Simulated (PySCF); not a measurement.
Gas-phase reaction: C2F6 ⇌ 2 CF3

Method: PySCF energies (xtb for GFN2) plus ideal-gas RRHO corrections (1 bar). † marks an energy on the PBE0/def2-TZVP geometry and frequencies; other levels use their own. CCSD(T) freezes the core. Open shells (unrestricted): CF3 (multiplicity 2); the rest are closed-shell singlets. GFN2 has no spin-polarisation term. CCSD(T) isn't extrapolated to the basis-set limit. The harmonic model lacks anharmonicity and excited electronic states, which grow with temperature; levels with a mode under 35 cm⁻¹ are left out. Internal rotation in C2F6 is treated as a harmonic vibration of one conformer, which makes the entropy rough.

ΔH° and ΔS° at 298 K: BLYP/def2-TZVP† 343 kJ, 197 J/K; CCSD(T)/def2-SVP† 405 kJ, 197 J/K; GFN2-xTB 421 kJ, 189 J/K; M06-2X/def2-TZVP† 403 kJ, 197 J/K; PBE/def2-SVP 395 kJ, 194 J/K; PBE/def2-TZVP† 369 kJ, 197 J/K.

With the heat capacities included, give log10 K (1 bar) at 1000, 1200, 1800, 2000, 2500 K from BLYP/def2-TZVP†, CCSD(T)/def2-SVP†, GFN2-xTB, M06-2X/def2-TZVP†, PBE/def2-SVP, PBE/def2-TZVP†.


| T (K) | BLYP/def2-TZVP† | CCSD(T)/def2-SVP† | GFN2-xTB | M06-2X/def2-TZVP† | PBE/def2-SVP | PBE/def2-TZVP† |
|---|---|---|---|---|---|---|
| 1000 | -7.9 | -11.1 | -12.4 | -11.0 | -10.8 | -9.2 |
| 1200 | -5.0 | -7.7 | -8.8 | -7.6 | -7.4 | -6.1 |
| 1800 | -0.2 | -2.0 | -2.9 | -2.0 | -1.9 | -1.0 |
| 2000 | 0.7 | -0.9 | -1.8 | -0.9 | -0.8 | 0.0 |
| 2500 | 2.4 | 1.1 | 0.3 | 1.1 | 1.1 | 1.8 |
